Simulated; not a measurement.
One start relaxed at several levels (unnamed code in def2-TZVP; the program runs unrestricted): Zn(Et)(SH), multiplicity 3.

```xyz
10

Zn    -0.2561     1.0471     0.8953
C      0.3318    -0.6865     0.1825
C      0.4153    -0.8904    -1.3602
H     -0.2540    -1.4980     0.5751
H      1.4039    -0.9039     0.5325
H      1.0293    -0.1055    -1.8267
H     -0.6156    -0.7486    -1.7524
H      0.7648    -1.8632    -1.6065
S     -1.0298     3.1087     1.6867
H     -1.7897     2.5403     2.6736
```
Charge 0, spin multiplicity 3.

Bonds are judged by distance (1.2 times the sum of covalent radii, 1.32 for bridging hydrogen, 1.5 where pieces are held stiffly; atoms across a flat four-ring of two O, N, S or halogen bridges, and doubly bridged s-block atoms, are not joined).

The multiplicity alone is fixed; the levels may sit in different spatial states.

```csv
level,first stationary point,lowering from it (kcal/mol),final structure,point group,C–C bonds (Å),S–Zn bonds (Å),C–H bonds (Å),lowest mode (cm⁻¹),"rough cost (core-s, shared machine)"
PBE,minimum,0.0,complex of C2H5 + HSZn (closest contact Zn···C 2.7 Å),C1,1.484,2.281,1.091 to 1.110,24,300
r2SCAN,minimum,0.0,complex of C2H5 + HSZn (closest contact Zn···C 2.6 Å),Cs,1.480,2.246,1.087 to 1.101,31,700
B3LYP (VWN5),very flat minimum (lowest mode 16 cm⁻¹; its symmetry is not resolved),0.0,complex of C2H5 + HSZn (closest contact Zn···C 3.1 Å),C1,1.484,2.290,1.082 to 1.101,16,700
PBE0,minimum of the loosely bound pieces,0.0,complex of C2H5 + HSZn (closest contact H···H 2.5 Å),C1,1.478,2.257,1.084 to 1.101,23,700
```

At the end point <S²> = 2.01. Which piece holds the spin is not read from the run.
PBE: At this level the state lies 61.6 kcal/mol above the end found at multiplicity 1.
r2SCAN: At this level the state lies 57.5 kcal/mol above the end found at multiplicity 1.
B3LYP (VWN5): At this level the state lies 58.7 kcal/mol above the end found at multiplicity 1.
B3LYP (VWN5), PBE0: Distances between the pieces and their soft modes are only loosely converged.
PBE0: At this level the state lies 61.9 kcal/mol above the end found at multiplicity 1.
